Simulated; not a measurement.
# N on Al(100): change of the work function, part 4 of 4

Aim: the work function of Al(100) at several coverages of N (hollow site), and the dipole that each adsorbate carries.

Plane-wave DFT, PBE, built-in PAW.

So far, work function, upper face (eV): step 2 (the clean slab) 4.29; step 3 (37 atoms, coverage 0.111 ML, cell 3x3) 4.18; step 4 (17 atoms, coverage 0.25 ML, cell 2x2) 4.03.

## Step 5: The covered slab, k-mesh 6×6×1, coverage 0.5 ML (continued)

The density of states has structure finer than the step of the table below, so its rows give means over 0.5 eV, whole bins alone (the curve runs from -8 to 1.98 eV). Peaks (eV: height): -5.50: 14.2, -0.42: 14.3, -0.06: 16.5, 0.09: 21.8, 0.18: 19.1, 1.59: 19.0, 1.92: 15.0.

Density of states against energy, zero at the Fermi level; means over each step:

```csv
energy (eV),density of states (states/eV a cell)
-7.5,3.05
-7.0,4.86
-6.5,5.90
-6.0,3.96
-5.5,9.23
-5.0,6.32
-4.5,4.04
-4.0,5.94
-3.5,5.67
-3.0,6.47
-2.5,8.57
-2.0,6.60
-1.5,4.45
-1.0,7.12
-0.5,7.49
0.0,11.3
0.5,6.31
1.0,5.77
1.5,8.67
```

The relaxation took 5 steps and lowered the energy by 0.17 eV; the largest force on the free atoms ends at 0.0019 eV/Å.

The covered face has 3.91 eV, -0.39 eV against the clean one; the bare back face has moved by +0.07 eV, a measure of how thin the slab is.

## Step 6: Adsorbate added, k-mesh 12×12×1, coverage 1 ML

System of this step: Al4N (N/Al(100)). The cell holds 5 atoms: 4 Al and 1 N. Its edges and angles: a = 2.864 Å, b = 2.864 Å, c = 24.686 Å, α = 90.0°, β = 90.0°, γ = 90.0°. Vacuum lies along c.

Another coverage, to see how the dipoles act on each other as their distance changes.

Input file input.yaml:

```yaml
crystal:
  lattice:
    - [2.8637824638, 0.0, 0.0]
    - [0.0, 2.8637824638, 0.0]
    - [0.0, 0.0, 24.6858901531]
  atoms:
    - { symbol: Al, position: [0.5, 0.5, 0.364580736] }
    - { symbol: Al, position: [0.0, 0.0, 0.4466114015] }
    - { symbol: Al, position: [0.5, 0.5, 0.5280073845] }
    - { symbol: Al, position: [0.0, 0.0, 0.6111138816] }
    - { symbol: "N", position: [0.5, 0.5, 0.635419264] }
kpoints:
  mp_grid: { grid: [12, 12, 1] }
hamiltonian:
  xc: pbe
scf:
  occupations: { method: fermi_dirac, width: 0.1 }
  convergence: { dr2_threshold: 1.0e-08 }
efield:
  axis: 3
  dipole_correction: true
  ramp_position: 0.97
  ramp_width: 0.06
relax:
  f_tol: 0.02
  max_steps: 60
  constraints: [{ sites: [0, 1] }]
output:
  write_potential: true
  write_density: true
  volumetric_format: npy
```

On the command line:

```console
$ dft run input.yaml --threads 2 --pin off --max-ram 4096MiB --backend cpu --events-out ev --progress --plain --runs-dir out
```

Numbers of over 12 decimals in the logs are rounded to 6 here.

Log:

```text
[...]
Crystal: 5 atoms, lattice volume = 202.455 Å³
Basis set: ecut = 420 eV, 3959 PW (Γ), exchange–correlation on 40×40×360 points (8 copies of the dense FFT grid, shifted against one another)
Bands: 14, of which v1, the nominal top of the filled ones, is band 9 counted from 1 (8 counted from 0)
Symmetry: 8 space group operations
[...]
--- Relaxed structure (5 steps of the walk, 5 accepted, 0 SCFs on fresh bases) ---
  F+E_penalty+E_count = -2534.39361976 eV   max|allowed force component| = 7.179e-3 eV/Å
  atoms:
    - { symbol: Al, position: [0.5, 0.5, 0.364581] }
    - { symbol: Al, position: [0.0, 0.0, 0.446611] }
    - { symbol: Al, position: [0.5, 0.5, 0.525757] }
    - { symbol: Al, position: [0, 0.0, 0.610442] }
    - { symbol: N, position: [0.5, 0.5, 0.613613] }
[key lines of the parts left out:]
SCF converged after 7 iterations
Free energy (F): -2534.393620 eV
Fermi energy:    0.686686 eV
Dipole field:    D = 0.050447 V/Å  (p = 0.056442 e·Å, saw-weighted, corrected)
Work function:   Φ+ = 2.9708 eV   Φ− = 4.2161 eV
```

Wall time 19 s (2 threads of Arm Neoverse V1, shared host); peak memory 0.4 GiB.

The steps of the relaxation:

```csv
step,energy less that of the first step (eV),largest force component (eV/Å)
1,0.0000,3.5752
2,-0.7923,1.4249
3,-0.9368,0.1682
4,-0.9471,0.0203
5,-0.9477,0.0072
```

The run keeps the 8 symmetry operations that it works with, so distortions that break them were not tested.

The atoms that moved most (Å):

```csv
atom,dx,dy,dz,length
N5,0.000,0.000,-0.538,0.538
Al3,0.000,0.000,-0.056,0.056
Al4,0.000,0.000,-0.017,0.017
```

The relaxed structure:

```xyz
5
Lattice="2.8638 0.0000 0.0000 0.0000 2.8638 0.0000 0.0000 0.0000 24.6859" Properties=species:S:1:pos:R:3
Al    1.4319    1.4319    9.0000
Al    0.0000    0.0000   11.0250
Al    1.4319    1.4319   12.9788
Al    0.0000    0.0000   15.0693
N     1.4319    1.4319   15.1476
```

Running mean over 2.025 Å of the planar mean; the ramp of the sawtooth is left out. Electron's electrostatic potential energy less the Fermi level against z:

```csv
z (Å),electron's electrostatic potential energy less the Fermi level (eV)
3.5,4.22
4.0,4.22
4.5,4.21
5.0,4.21
5.5,4.20
6.0,4.15
6.5,3.97
7.0,3.42
7.5,1.81
8.0,-0.541
8.5,-2.80
9.0,-4.12
9.5,-4.43
10.0,-4.50
10.5,-4.56
11.0,-4.65
11.5,-4.80
12.0,-4.81
12.5,-4.80
13.0,-4.71
13.5,-4.81
14.0,-6.16
14.5,-8.17
15.0,-8.67
15.5,-7.60
16.0,-4.35
16.5,-0.180
17.0,2.09
17.5,2.71
18.0,2.89
18.5,2.94
19.0,2.96
19.5,2.97
20.0,2.97
20.5,2.97
21.0,2.97
21.5,2.97
```

The relaxation took 5 steps and lowered the energy by 0.95 eV; the largest force on the free atoms ends at 0.0072 eV/Å.

The covered face has 2.97 eV, -1.32 eV against the clean one; the bare back face has moved by -0.09 eV, a measure of how thin the slab is. The added atoms end 0.1 Å over the highest substrate atom on average, so this is no overlayer any more.

## Step 7: Work function against coverage

This step: plane-wave DFT, PBE, built-in PAW; work function against coverage.

The runs are now put side by side.

Numbers from this step:

* work function of the clean face: 4.293 eV
* largest change of the work function: -1.322 eV

Table of work function of the covered face by coverage:

```csv
coverage (adsorbates/nm²),work function of the covered face (eV)
0.00,4.29
1.35,4.18
3.05,4.03
6.10,3.91
12.19,2.97
```

The dipole per adsorbate comes from the change of the cell's dipole. Coverage, by row:

```csv
coverage (1/nm²),coverage (ML),work function (eV),change (eV),"dipole per adsorbate, positive end outwards (debye)",mean height of the added atoms over the highest substrate atom (Å)
1.355,0.1111,4.181,-0.1116,0.233,0.0122
3.048,0.25,4.03,-0.2633,0.208,0.04965
6.097,0.5,3.906,-0.3873,0.199,0.4399
12.19,1,2.971,-1.322,0.269,0.07828
```

## Step 8: Summary of results

```yaml
work_function_of_the_clean_face: 4.29 eV
work_function_at_0p11_ml: 4.18 eV
work_function_at_0p25_ml: 4.03 eV
work_function_at_0p5_ml: 3.91 eV
work_function_at_1_ml: 2.97 eV
dipole_per_adsorbate_at_0p11_ml_positive_end_outwards: 0.23 D
```

At the lowest coverage N changes the work function of Al(100) by under 0.15 eV, within the error of so thin a slab; the largest change, -1.32 eV, comes at higher coverage. At some coverage the adsorbate ends level with or under the highest substrate atom. The slab has 4 layers, at the tabulated experimental lattice constant, one starting site was run, and quantum-size effects of a slab this thin can reach one or two tenths of an eV.

[Logs are printed without paths, hosts, clocks, repeated set-up lines and the standing remarks that a program may print on its own settings, such as how far it seeks lower states.]

[Hosts, paths, dates, database ids (printed as entryN), source tags and the programs' standing remarks are cut or masked in the printed files.]

[Maps of the electrostatic potential energy from the program leave out the sawtooth potential of an applied field or a dipole correction, so their vacuum need not be flat; planar profiles and work functions include it.]
